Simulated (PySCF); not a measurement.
Gas-phase reaction: 2 SiHCl2 + 2 H ⇌ SiCl4 + SiH4

Energies from PySCF (xtb for GFN2), thermal terms from the rigid-rotor harmonic-oscillator model, ideal gas at 1 bar. † marks an energy on the PBE0/def2-TZVP geometry and frequencies; other levels use their own. MP2 and CCSD(T) freeze the core. Open shells (unrestricted): SiHCl2 (multiplicity 2), H (multiplicity 2); the rest are closed-shell singlets. GFN2 has no spin-polarisation term. SiHCl2: computed as isolated molecules; such fragments, hydroxides, amides, oligomers or adducts are transient or little studied in the gas. MP2 isn't extrapolated to the basis-set limit; its ΔH°(298 K) is -733.3 kJ in def2-SVP and -749.8 kJ in def2-TZVPP. CCSD(T) isn't extrapolated to the basis-set limit; its ΔH°(298 K) is -751.1 kJ in def2-SVP and -764.8 kJ in def2-TZVPP. The harmonic model lacks anharmonicity and excited electronic states, which grow with temperature; levels with a mode under 35 cm⁻¹ are left out.

ΔH° and ΔS° at 298 K: CCSD(T)/def2-SVP† -751 kJ, -286 J/K; GFN2-xTB -829 kJ, -281 J/K; HF/def2-TZVP† -591 kJ, -286 J/K; MP2/def2-SVP† -733 kJ, -286 J/K.

Problem. With the heat capacities included, give log10 K (1 bar) at 500, 600, 1000, 1200, 1800 K from CCSD(T)/def2-SVP†, GFN2-xTB, HF/def2-TZVP†, MP2/def2-SVP†.

Solution. 
```json
[
 {"T (K)": "500", "CCSD(T)/def2-SVP†": "63.4", "GFN2-xTB": "71.8", "HF/def2-TZVP†": "46.7", "MP2/def2-SVP†": "61.5"},
 {"T (K)": "600", "CCSD(T)/def2-SVP†": "50.2", "GFN2-xTB": "57.3", "HF/def2-TZVP†": "36.3", "MP2/def2-SVP†": "48.7"},
 {"T (K)": "1000", "CCSD(T)/def2-SVP†": "23.8", "GFN2-xTB": "28.2", "HF/def2-TZVP†": "15.5", "MP2/def2-SVP†": "22.9"},
 {"T (K)": "1200", "CCSD(T)/def2-SVP†": "17.2", "GFN2-xTB": "20.9", "HF/def2-TZVP†": "10.2", "MP2/def2-SVP†": "16.4"},
 {"T (K)": "1800", "CCSD(T)/def2-SVP†": "6.1", "GFN2-xTB": "8.7", "HF/def2-TZVP†": "1.5", "MP2/def2-SVP†": "5.6"}
]
```
